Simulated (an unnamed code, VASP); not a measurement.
# Cross-check of LaBi2ClO4 between VASP and the unnamed code, part 2 of 3

Aim: how closely do two programs agree when they are given the same cell, functional and k mesh?

VASP 6.6.1 and the unnamed code.

So far. Step 2 (VASP: band structure, LDA): Spin-orbit coupling is off here; with elements this heavy it splits and shifts levels by tenths of an eV or more. At this level the cell is under a tension of 6.8 GPa, so at these settings it is away from equilibrium.

## (4) Side by side

Known differences besides the PAW data sets themselves: the two LDA forms differ slightly; the cutoff is 420 eV in the unnamed code and 520 eV in VASP; the unnamed code makes its cores anew for this functional, VASP keeps those of its PBE data sets. Total energies have different zeros and are not compared.

Compared:

| quantity | unnamed code | VASP | difference |
| --- | --- | --- | --- |
| pressure (GPa) | -7.05 | -6.76 | -0.29 |
| gap over the path points (eV) | 1.202 | 1.187 | +0.016 |

Forces (eV/Å; atoms numbered as in POSCAR):

| atom | unnamed code x, y, z | VASP x, y, z |
| --- | --- | --- |
| La1 | 0.000, 0.000, 0.000 | 0.000, 0.000, 0.000 |
| Bi2 | 0.000, 0.000, -0.587 | 0.000, 0.000, -0.477 |
| Bi3 | 0.000, 0.000, 0.587 | 0.000, 0.000, 0.477 |
| Cl4 | 0.000, 0.000, 0.000 | 0.000, 0.000, 0.000 |
| O5 | 0.000, 0.000, 0.137 | 0.000, 0.000, 0.098 |
| O6 | 0.000, 0.000, -0.137 | 0.000, 0.000, -0.098 |
| O7 | 0.000, 0.000, 0.137 | 0.000, 0.000, 0.098 |
| O8 | 0.000, 0.000, -0.137 | 0.000, 0.000, -0.098 |

Levels at points of the path, from each program's valence-band top (eV; 4 filled, then empty):

| k (reciprocal lattice) | unnamed code | VASP |
| --- | --- | --- |
| 0.000 0.000 0.000 | -0.90 -0.37 -0.35 -0.35 1.20 3.44 5.36 | -0.92 -0.38 -0.36 -0.36 1.19 3.43 5.45 |
| 0.000 0.136 0.000 | -0.78 -0.47 -0.42 -0.26 1.84 3.48 4.97 | -0.80 -0.48 -0.43 -0.27 1.82 3.46 5.00 |
| 0.000 0.318 0.000 | -0.71 -0.60 -0.42 -0.18 3.32 3.85 4.14 | -0.72 -0.62 -0.43 -0.19 3.30 3.84 4.14 |
| 0.000 0.500 0.000 | -0.67 -0.51 -0.30 -0.22 3.23 4.33 5.07 | -0.69 -0.52 -0.31 -0.22 3.22 4.33 5.09 |
| 0.091 0.500 0.000 | -0.60 -0.53 -0.38 -0.36 3.38 4.20 5.00 | -0.62 -0.54 -0.38 -0.36 3.37 4.19 5.02 |
| 0.273 0.500 0.000 | -0.97 -0.94 -0.51 -0.32 4.11 4.22 4.47 | -0.99 -0.95 -0.53 -0.33 4.11 4.21 4.45 |
| 0.455 0.500 0.000 | -0.65 -0.57 -0.35 -0.18 3.89 4.00 4.01 | -0.67 -0.59 -0.37 -0.20 3.87 4.00 4.00 |
| 0.455 0.455 0.000 | -0.66 -0.60 -0.34 -0.20 3.91 4.04 4.04 | -0.68 -0.62 -0.36 -0.22 3.89 4.03 4.03 |
| 0.273 0.273 0.000 | -0.75 -0.53 -0.49 -0.20 3.16 4.39 4.53 | -0.75 -0.55 -0.49 -0.21 3.14 4.38 4.52 |
| 0.091 0.091 0.000 | -0.80 -0.52 -0.32 -0.28 1.76 3.48 5.05 | -0.82 -0.53 -0.33 -0.29 1.74 3.46 5.07 |

The forces differ by 36 meV/Å r.m.s., which is 24.8 % of the r.m.s. force of 0.14 eV/Å (both taken over all components). Among the levels compared (up to four filled and three empty ones at each point), filled levels agree within 22 meV and empty ones within 94 meV. The unnamed code's pressure holds a Pulay correction of 0.47 GPa; VASP's holds none.

## (5) Further runs

The difference is large enough to ask for its cause, so further runs change the set-up of one program at a time, as the table lists.

| run | r.m.s. force difference (meV/Å) |
| --- | --- |
| as above | 36 |
| cores kept as stored, as VASP does, whose cores stay as stored | 35 |
| unnamed code's larger PAW set (cutoff 900 eV) | 34 |

Wall times of the further runs, in the table's order: the unnamed code 3.2 s and the unnamed code 13 s, on 4 threads of Arm Neoverse V1, shared host.

## (6) the unnamed code: band structure, PBEsol

Levels along a path test the potential and the projectors away from the mesh points.

Input file input.yaml:

```yaml
crystal:
  lattice:
    - [3.988897, 0.0, 0.0]
    - [0.0, 3.988897, 0.0]
    - [0.0, 0.0, 9.333185]
  atoms:
    - { symbol: La, position: [0.0, 0.0, 0.0] }
    - { symbol: Bi, position: [0.5, 0.5, 0.278377] }
    - { symbol: Bi, position: [0.5, 0.5, 0.721623] }
    - { symbol: Cl, position: [0.0, 0.0, 0.5] }
    - { symbol: O, position: [0.0, 0.5, 0.161656] }
    - { symbol: O, position: [0.0, 0.5, 0.838344] }
    - { symbol: O, position: [0.5, 0.0, 0.161656] }
    - { symbol: O, position: [0.5, 0.0, 0.838344] }
hamiltonian:
  xc: pbesol
  pseudopotentials: { kind: paw }
kpoints:
  mp_grid: { grid: [4, 4, 2] }
  band_path:
    path:
      - [0.0, 0.0, 0.0]
      - [0.0, 0.13636, 0.0]
      - [0.0, 0.31818, 0.0]
      - [0.0, 0.5, 0.0]
      - [0.09091, 0.5, 0.0]
      - [0.27273, 0.5, 0.0]
      - [0.45455, 0.5, 0.0]
      - [0.45455, 0.45455, 0.0]
      - [0.27273, 0.27273, 0.0]
      - [0.09091, 0.09091, 0.0]
      - [0.0, 0.0, 0.0]
      - [0.0, 0.0, 0.18182]
      - [0.0, 0.0, 0.36364]
      - [0.0, 0.0, 0.5]
      - [0.0, 0.13636, 0.5]
      - [0.0, 0.31818, 0.5]
      - [0.0, 0.5, 0.5]
      - [0.09091, 0.5, 0.5]
      - [0.27273, 0.5, 0.5]
      - [0.45455, 0.5, 0.5]
      - [0.45455, 0.45455, 0.5]
      - [0.27273, 0.27273, 0.5]
      - [0.09091, 0.09091, 0.5]
      - [0.0, 0.5, 0.0]
      - [0.0, 0.5, 0.18182]
      - [0.0, 0.5, 0.36364]
      - [0.0, 0.5, 0.5]
      - [0.5, 0.5, 0.13636]
      - [0.5, 0.5, 0.31818]
      - [0.5, 0.5, 0.5]
    npoints: 1
scf:
  occupations: { method: gaussian, width: 0.02 }
  n_extra_bands: 10
output:
  forces: true
  stress: true
  eigenvalues: true
```

Launch:

```
dft run input.yaml --threads 4 --pin off --max-ram 9216MiB --backend cpu --events-out ev --progress --plain --runs-dir out
```

Numbers of over 12 decimals in the logs are rounded to 6 here.

The log of the run:

```text
[...]
Crystal: 8 atoms, lattice volume = 148.503 Å³
Basis set: ecut = 420 eV, 2927 PW (Γ), exchange–correlation on 54×54×128 points (8 copies of the dense FFT grid, shifted against one another)
Bands: 46, of which v1, the nominal top of the filled ones, is band 36 counted from 1 (35 counted from 0)
Symmetry: 16 space group operations
[...]
k-points: 12 of 32
[...]
k-point 0: bands = [... 32 lower, 6.7411, 7.2899, 7.2951, 7.2951, 8.8907, 11.1280, 13.0628, 13.0628, ... 6 higher]
  k-point 1: bands = [... 32 lower, 6.7362, 7.1515, 7.2842, 7.2842, 9.1997, 10.6782, 13.0055, 13.0055, ... 6 higher]
  k-point 2: bands = [... 32 lower, 6.8940, 7.0982, 7.1368, 7.4784, 10.4772, 11.4964, 11.8940, 12.9752, ... 6 higher]
  k-point 11: bands = [... 32 lower, 7.0249, 7.1079, 7.2708, 7.4875, 11.7189, 11.7189, 12.3036, 12.4877, ... 6 higher]
[key lines of the parts left out:]
SCF converged after 7 iterations
Free energy (F): -33955.429135 eV
Fermi energy:    8.269595 eV
P = ⅓ Tr σ = -4.1599 GPa (-41.599 kbar)
```

It took 3.3 s on 4 threads of Arm Neoverse V1, shared host; peak memory 0.54 GiB.

## (7) VASP: band structure, PBEsol

The same cell, functional, mesh and smearing now go to VASP, with its own data sets and cutoff.

Input file INCAR:

```
SYSTEM = LaBi2ClO4
PREC = Accurate
ENCUT = 520
EDIFF = 1E-06
NELM = 100
ISMEAR = 0
SIGMA = 0.02
LREAL = .FALSE.
ALGO = Normal
GGA = PS
NBANDS = 56
LASPH = .TRUE.
LORBIT = 11
LWAVE = .FALSE.
LCHARG = .FALSE.
KPAR = 4
NCORE = 2
```

Input file POSCAR:

```
LaBi2ClO4
1.0
    3.9888970000      0.0000000000      0.0000000000
    0.0000000000      3.9888970000      0.0000000000
    0.0000000000      0.0000000000      9.3331850000
La Bi Cl O
1 2 1 4
Direct
    0.0000000000      0.0000000000      0.0000000000
    0.5000000000      0.5000000000      0.2783770000
    0.5000000000      0.5000000000      0.7216230000
    0.0000000000      0.0000000000      0.5000000000
    0.0000000000      0.5000000000      0.1616560000
    0.0000000000      0.5000000000      0.8383440000
    0.5000000000      0.0000000000      0.1616560000
    0.5000000000      0.0000000000      0.8383440000
```

Input file KPOINTS:

```
Automatic mesh
0
Gamma
4 4 2
0 0 0
```

Input file KPOINTS_OPT:

```
Line mode
12
Line-mode
Reciprocal
  0.00000000   0.00000000   0.00000000 GAMMA
  0.00000000   0.50000000   0.00000000 X

  0.00000000   0.50000000   0.00000000 X
  0.50000000   0.50000000   0.00000000 M

  0.50000000   0.50000000   0.00000000 M
  0.00000000   0.00000000   0.00000000 GAMMA

  0.00000000   0.00000000   0.00000000 GAMMA
  0.00000000   0.00000000   0.50000000 Z

  0.00000000   0.00000000   0.50000000 Z
  0.00000000   0.50000000   0.50000000 R

  0.00000000   0.50000000   0.50000000 R
  0.50000000   0.50000000   0.50000000 A

  0.50000000   0.50000000   0.50000000 A
  0.00000000   0.00000000   0.50000000 Z

  0.00000000   0.50000000   0.00000000 X
  0.00000000   0.50000000   0.50000000 R

  0.50000000   0.50000000   0.00000000 M
  0.50000000   0.50000000   0.50000000 A
```

PAW data sets: La, Bi_d, Cl and O (PBE family, release 64).

Launch:

```
mpirun -np 8 vasp_std
```

The log of the run:

```text
[banner, memory and clock lines left out]
running    8 mpi-ranks, on    1 nodes
[...]
[... a notice as in an earlier step ...]

 LDA part: xc-table for (Slater+PW92), standard interpolation
 POSCAR, INCAR and KPOINTS ok, starting setup
[...]
entering main loop
       N       E                     dE             d eps       ncg     rms          rms(c)
DAV:   1     0.881660579287E+03    0.88166E+03   -0.31903E+04  1600   0.177E+03
DAV:   2     0.117921206101E+03   -0.76374E+03   -0.67252E+03  1440   0.465E+02
DAV:   3    -0.483420749339E+02   -0.16626E+03   -0.15749E+03  1528   0.204E+02
DAV:   4    -0.617494023004E+02   -0.13407E+02   -0.13164E+02  1840   0.608E+01
[...]
DAV:  15    -0.530204648968E+02   -0.76916E-05   -0.49597E-05  2192   0.220E-02    0.891E-03
DAV:  16    -0.530204659897E+02   -0.10929E-05   -0.16875E-05  2312   0.167E-02    0.219E-03
DAV:  17    -0.530204662833E+02   -0.29361E-06   -0.11048E-06  1200   0.399E-03
   1 F= -.53020466E+02 E0= -.53020466E+02  d E =-.757495E-39
 Start KPOINTS_OPT (optional k-point list driver)
k-point batch [1-12\108]
       N       E                     dE             ncg
DAV:   1     0.528212404232E+04   -0.54407E+04     1584
DAV:   2    -0.378159482669E+04   -0.90637E+04     1384
DAV:   3    -0.580284485876E+04   -0.20213E+04     1584
DAV:   4    -0.596540212565E+04   -0.16256E+03     1904
[...]
DAV:   9    -0.597476402991E+04   -0.33767E-04     2296
DAV:  10    -0.597476403234E+04   -0.24396E-05     1224
DAV:  11    -0.597476403258E+04   -0.23045E-06      984
[...]
k-point batch [97-108\108]
       N       E                     dE             ncg
DAV:   1     0.484855654348E+04   -0.25665E+05     1608
DAV:   2    -0.399483692746E+04   -0.88434E+04     1416
DAV:   3    -0.586007531426E+04   -0.18652E+04     1584
DAV:   4    -0.599816718915E+04   -0.13809E+03     1896
[...]
DAV:   9    -0.600741603992E+04   -0.52291E-04     2416
DAV:  10    -0.600741604111E+04   -0.11941E-05     1264
DAV:  11    -0.600741604125E+04   -0.13312E-06      960
```

OUTCAR, selected parts (step 7):

```text
  Total       -3.9462329     -3.9462329     -3.5925615      0.0000000     -0.0000000      0.0000000
  in kB      -42.5753059    -42.5753059    -38.7595992      0.0000000     -0.0000000      0.0000000
  external PRESSURE =     -41.3034037 kB  Pullay stress =       0.0000000 kB

 POSITION                                       TOTAL-FORCE (eV/Angst)
 -----------------------------------------------------------------------------------
      0.00000      0.00000      0.00000         0.000000     -0.000000      0.000000
      1.99445      1.99445      2.59814        -0.000000      0.000000     -0.278226
      1.99445      1.99445      6.73504         0.000000     -0.000000      0.278226
      0.00000      0.00000      4.66659         0.000000     -0.000000      0.000000
      0.00000      1.99445      1.50877         0.000000     -0.000000      0.088584
      0.00000      1.99445      7.82442         0.000000     -0.000000     -0.088584
      1.99445      0.00000      1.50877         0.000000     -0.000000      0.088584
      1.99445      0.00000      7.82442         0.000000     -0.000000     -0.088584
 -----------------------------------------------------------------------------------
    total drift:                                0.000000      0.000000     -0.000000

  FREE ENERGIE OF THE ION-ELECTRON SYSTEM (eV)
  ---------------------------------------------------
  free  energy   TOTEN  =       -53.0204662833 eV

  energy  without entropy=      -53.0204662833  energy(sigma->0) =      -53.02046628

[... 2 parts as in an earlier step ...]

[... 1 further part left out ...]
[key lines of the parts left out:]
E-fermi :   4.5993
```

At this level the cell is under a tension of 4.1 GPa, so at these settings it is away from equilibrium.

## (8) Differences

Compared:

| quantity | unnamed code | VASP | difference |
| --- | --- | --- | --- |
| pressure (GPa) | -4.16 | -4.13 | -0.03 |
| gap over the path points (eV) | 1.242 | 1.229 | +0.013 |

Forces (eV/Å; atoms numbered as in POSCAR):

| atom | unnamed code x, y, z | VASP x, y, z |
| --- | --- | --- |
| La1 | 0.000, 0.000, 0.000 | 0.000, 0.000, 0.000 |
| Bi2 | 0.000, 0.000, -0.336 | 0.000, 0.000, -0.278 |
| Bi3 | 0.000, 0.000, 0.336 | 0.000, 0.000, 0.278 |
| Cl4 | 0.000, 0.000, 0.000 | 0.000, 0.000, 0.000 |
| O5 | 0.000, 0.000, 0.119 | 0.000, 0.000, 0.089 |
| O6 | 0.000, 0.000, -0.119 | 0.000, 0.000, -0.089 |
| O7 | 0.000, 0.000, 0.119 | 0.000, 0.000, 0.089 |
| O8 | 0.000, 0.000, -0.119 | 0.000, 0.000, -0.089 |

Levels at points of the path, from each program's valence-band top (eV; 4 filled, then empty):

| k (reciprocal lattice) | unnamed code | VASP |
| --- | --- | --- |
| 0.000 0.000 0.000 | -0.91 -0.36 -0.35 -0.35 1.24 3.48 5.41 | -0.90 -0.36 -0.35 -0.35 1.23 3.47 5.54 |
| 0.000 0.136 0.000 | -0.79 -0.47 -0.42 -0.25 1.87 3.52 5.03 | -0.79 -0.47 -0.42 -0.25 1.86 3.51 5.06 |
| 0.000 0.318 0.000 | -0.72 -0.62 -0.43 -0.17 3.35 3.90 4.19 | -0.72 -0.62 -0.43 -0.17 3.34 3.90 4.19 |
| 0.000 0.500 0.000 | -0.69 -0.52 -0.29 -0.22 3.27 4.38 5.11 | -0.69 -0.52 -0.29 -0.22 3.26 4.38 5.14 |
| 0.091 0.500 0.000 | -0.62 -0.54 -0.37 -0.36 3.41 4.25 5.04 | -0.62 -0.54 -0.37 -0.36 3.41 4.24 5.07 |
| 0.273 0.500 0.000 | -0.97 -0.93 -0.53 -0.33 4.16 4.25 4.52 | -0.97 -0.93 -0.52 -0.33 4.15 4.25 4.52 |
| 0.455 0.500 0.000 | -0.64 -0.57 -0.37 -0.19 3.94 4.04 4.04 | -0.64 -0.57 -0.36 -0.18 3.94 4.04 4.04 |
| 0.455 0.455 0.000 | -0.66 -0.60 -0.36 -0.21 3.96 4.07 4.07 | -0.66 -0.60 -0.35 -0.20 3.96 4.07 4.07 |
| 0.273 0.273 0.000 | -0.76 -0.53 -0.48 -0.21 3.20 4.44 4.57 | -0.76 -0.53 -0.48 -0.20 3.19 4.43 4.56 |
| 0.091 0.091 0.000 | -0.81 -0.53 -0.32 -0.27 1.79 3.52 5.11 | -0.80 -0.53 -0.32 -0.27 1.78 3.50 5.14 |

The forces differ by 21 meV/Å r.m.s., which is 23.7 % of the r.m.s. force of 0.09 eV/Å (both taken over all components). Among the levels compared (up to four filled and three empty ones at each point), filled levels agree within 8 meV and empty ones within 120 meV. The unnamed code's pressure holds a Pulay correction of 0.37 GPa; VASP's holds none.

## (9) What moves the difference

The difference is large enough to ask for its cause, so further runs change the set-up of one program at a time, as the table lists.

| run | r.m.s. force difference (meV/Å) |
| --- | --- |
| as above | 21 |
| cores kept as stored, as VASP does, whose cores stay as stored | 20 |
| unnamed code's larger PAW set (cutoff 900 eV) | 19 |
| norm-conserving potentials (cutoff 1497 eV) | 22 |

Wall times of the further runs, in the table's order: the unnamed code 3.3 s, the unnamed code 12 s and the unnamed code 28 s, on 4 threads of Arm Neoverse V1, shared host.

## (10) VASP: band structure, r2SCAN

Levels along a path test the potential and the projectors away from the mesh points.

INCAR, as its differences from that of step 7:

```diff
@@ -9,5 +9,5 @@
 ALGO = Normal
-GGA = PS
+METAGGA = R2SCAN
+LASPH = .TRUE.
 NBANDS = 56
-LASPH = .TRUE.
 LORBIT = 11
```

POSCAR is that of step 7.

KPOINTS is that of step 7.

KPOINTS_OPT is that of step 7.

Launch:

```
mpirun -np 8 vasp_std
```

The log of the run:

```text
[banner, memory and clock lines left out]
running    8 mpi-ranks, on    1 nodes
[...]
[... a notice as in an earlier step ...]

 LDA part: xc-table for (None), standard interpolation
 POSCAR, INCAR and KPOINTS ok, starting setup
[...]
entering main loop
       N       E                     dE             d eps       ncg     rms          rms(c)
DAV:   1     0.749361378678E+03    0.74936E+03   -0.32783E+04  1624   0.180E+03
DAV:   2    -0.352072128876E+02   -0.78457E+03   -0.69321E+03  1424   0.471E+02
DAV:   3    -0.210294344345E+03   -0.17509E+03   -0.16526E+03  1568   0.209E+02
DAV:   4    -0.224356066705E+03   -0.14062E+02   -0.13815E+02  1848   0.631E+01
[...]
DAV:  16    -0.194167924281E+03   -0.20485E-05   -0.16137E-05  2104   0.145E-02    0.460E-03
DAV:  17    -0.194167925093E+03   -0.81281E-06   -0.11454E-05  1560   0.946E-03    0.189E-03
DAV:  18    -0.194167925565E+03   -0.47157E-06   -0.29919E-06  1496   0.424E-03
   1 F= -.19416793E+03 E0= -.19416793E+03  d E =-.109778E-14
 Start KPOINTS_OPT (optional k-point list driver)
k-point batch [1-12\108]
       N       E                     dE             ncg
DAV:   1     0.531908292896E+04   -0.54037E+04     1584
DAV:   2    -0.417632444903E+04   -0.94954E+04     1384
DAV:   3    -0.629069829438E+04   -0.21144E+04     1576
DAV:   4    -0.645714920445E+04   -0.16645E+03     1864
[...]
DAV:   9    -0.646772075592E+04   -0.27861E-04     2320
DAV:  10    -0.646772075745E+04   -0.15298E-05     1200
DAV:  11    -0.646772075765E+04   -0.20789E-06      976
[...]
k-point batch [97-108\108]
       N       E                     dE             ncg
DAV:   1     0.491872066458E+04   -0.25595E+05     1568
DAV:   2    -0.440374482764E+04   -0.93225E+04     1424
DAV:   3    -0.635274332781E+04   -0.19490E+04     1600
DAV:   4    -0.649183794077E+04   -0.13909E+03     1912
[...]
DAV:   8    -0.650037970048E+04   -0.54191E-03     1928
DAV:   9    -0.650037973161E+04   -0.31136E-04     2368
DAV:  10    -0.650037973255E+04   -0.93655E-06     1176
```

OUTCAR, selected parts (step 10):

```text
  Total       -2.5325742     -2.5325742     -2.0883866      0.0000000     -0.0000000      0.0000000
  in kB      -27.3235578    -27.3235578    -22.5312848      0.0000000     -0.0000000      0.0000000
  external PRESSURE =     -25.7261335 kB  Pullay stress =       0.0000000 kB

 POSITION                                       TOTAL-FORCE (eV/Angst)
 -----------------------------------------------------------------------------------
      0.00000      0.00000      0.00000         0.000000     -0.000000      0.000000
      1.99445      1.99445      2.59814         0.000000      0.000000     -0.325589
      1.99445      1.99445      6.73504        -0.000000     -0.000000      0.325589
      0.00000      0.00000      4.66659         0.000000     -0.000000      0.000000
      0.00000      1.99445      1.50877        -0.000000      0.000000      0.224433
      0.00000      1.99445      7.82442        -0.000000      0.000000     -0.224433
      1.99445      0.00000      1.50877         0.000000     -0.000000      0.224433
      1.99445      0.00000      7.82442        -0.000000      0.000000     -0.224433
 -----------------------------------------------------------------------------------
    total drift:                                0.000000      0.000000     -0.000000

  FREE ENERGIE OF THE ION-ELECTRON SYSTEM (eV)
  ---------------------------------------------------
  free  energy   TOTEN  =      -194.1679255650 eV

  energy  without entropy=     -194.1679255650  energy(sigma->0) =     -194.16792556

[... 2 parts as in an earlier step ...]

[... 1 further part left out ...]
[key lines of the parts left out:]
E-fermi :   4.3649
```

At this level the cell is under a tension of 2.6 GPa, so at these settings it is away from equilibrium.

[end of part 2 of 3]

[Lines on the potential files, build, host, timing and source positions are cut from VASP's logs without a mark.]

[Logs are printed without paths, hosts, clocks, repeated set-up lines and the standing remarks that a program may print on its own settings, such as how far it seeks lower states.]

[Hosts, paths, dates, database ids (printed as entryN), source tags and the programs' standing remarks are cut or masked in the printed files.]
